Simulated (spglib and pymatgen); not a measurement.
Space group P6₃mc (No. 186); a = b = 4.359 Å, c = 7.831 Å, α = β = 90.00°, γ = 120.00°

| atom | site | symmetry | x | y | z |
|---|---|---|---|---|---|
| Nd | 2a | 3m. | 0.0000 | 0.0000 | 0.4999 |
| As | 2b | 3m. | 0.6667 | 0.3333 | 0.2595 |
| Pd | 2b | 3m. | 0.3333 | 0.6667 | 0.2399 |

### Question
Compute the powder pattern for neutron radiation (λ = 1.5401 Å).

### Answer
Simulated powder pattern, neutron, λ = 1.5401 Å (kinematic, ideal powder, no thermal factors, coherent scattering alone; the 30 strongest lines at most, above 1 %, up to 2θ = 90°):

| 2θ (°) | d (Å) | I/Imax (%) | hkl |
|---|---|---|---|
| 22.69 | 3.915 | 3.9 | (0002) |
| 23.54 | 3.775 | 1.0 | (1 0 -1 0) |
| 32.92 | 2.718 | 100 | (1 0 -1 2) |
| 41.38 | 2.180 | 70 | (1 1 -2 0) |
| 42.04 | 2.147 | 1.4 | (1 0 -1 3) |
| 46.33 | 1.958 | 18 | (0004) |
| 47.70 | 1.904 | 5.9 | (1 1 -2 2) |
| 53.86 | 1.700 | 42 | (2 0 -2 2) |
| 63.84 | 1.456 | 66 | (1 1 -2 4) |
| 64.33 | 1.447 | 1.8 | (1 0 -1 5) |
| 70.11 | 1.341 | 57 | (2 1 -3 2) |
| 75.46 | 1.258 | 27 | (3 0 -3 0) |
| 75.91 | 1.252 | 1.1 | (2 1 -3 3) |
| 77.26 | 1.233 | 24 | (1 0 -1 6) |
| 79.42 | 1.205 | 1.4 | (2 0 -2 5) |
| 80.00 | 1.198 | 2.8 | (3 0 -3 2) |
| 86.90 | 1.120 | 1.8 | (1 1 -2 6) |
| 89.92 | 1.090 | 23 | (2 2 -4 0) |

The structure is the DFT-relaxed one (GGA, GGA+U or r2SCAN) of Materials Project entry mp-8950. (spglib and pymatgen; tolerance 0.01 Å.)
